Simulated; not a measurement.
A run for the program: R-revPBE/def2-TZVPP on CH5GaO2 (SMILES C[O][GaH][OH]).

Input for the program:
```yaml
crystal:
  periodic: [false, false, false]
  atoms:
    - {symbol: C, position_ang: [-1.50795353, 0.28134049, -0.11848107]}
    - {symbol: O, position_ang: [-0.68409224, -0.87457728, -0.07841024]}
    - {symbol: Ga, position_ang: [1.09115046, -0.82060257, -0.18609599]}
    - {symbol: O, position_ang: [1.71954470, 0.85565737, -0.35135934]}
    - {symbol: H, position_ang: [-0.93625808, 1.20675681, -0.23019043]}
    - {symbol: H, position_ang: [-2.20435907, 0.20019196, -0.95804565]}
    - {symbol: H, position_ang: [-2.09074050, 0.34305937, 0.80513170]}
    - {symbol: H, position_ang: [1.93595604, -2.11488304, -0.13637873]}
    - {symbol: H, position_ang: [2.67675221, 0.92305689, -0.41233542]}
basis:
  gaussian:
    orbitals: def2-TZVPP
hamiltonian:
  xc: {name: revPBE}
scf: {lower_state_search: off}
```

Program output:

```
WARN dft: RAYON_NUM_THREADS=1 ignored (pool sized by the plan → 1); use --threads N
Functional definition: revPBE
these checks for a lower state are left out or cut short: stability, starts, cluster_reference, orbital_swaps, neighbouring_geometries, increment
integrals: 0.12 GiB planned
1145 factors; their error is unknown
mean field: 0.86 GiB planned
mean field evaluation 1: about -57572.6548 eV, gradient 9.6e1 eV
mean field evaluation 2: about -57468.0309 eV, gradient 2.3e2 eV
mean field evaluation 4: about -57587.4564 eV, gradient 2.5e1 eV
mean field evaluation 8: about -57588.4431 eV, gradient 2.1e-1 eV
mean field evaluation 16: about -57588.4245 eV, gradient 1.0e-4 eV
mean field -57588.42450490 eV, -2116.3355657189 hartree, gradient 7.1e-6 eV, S^2 0.000000; 0 other end points of the search recorded, 0 dependent functions left out
reference -57588.42456054 eV, -2116.3355677637 hartree; 29, 29 occupied and 182, 182 virtual orbitals, 1145 factors
Total energy: -57588.42456054 eV, -2116.3355677637 hartree
Checks for a lower state left out: stability, starts, cluster_reference, orbital_swaps, neighbouring_geometries, increment
```

The calculation finished and met its thresholds.

Cost: around 1.8 core-seconds (rough).
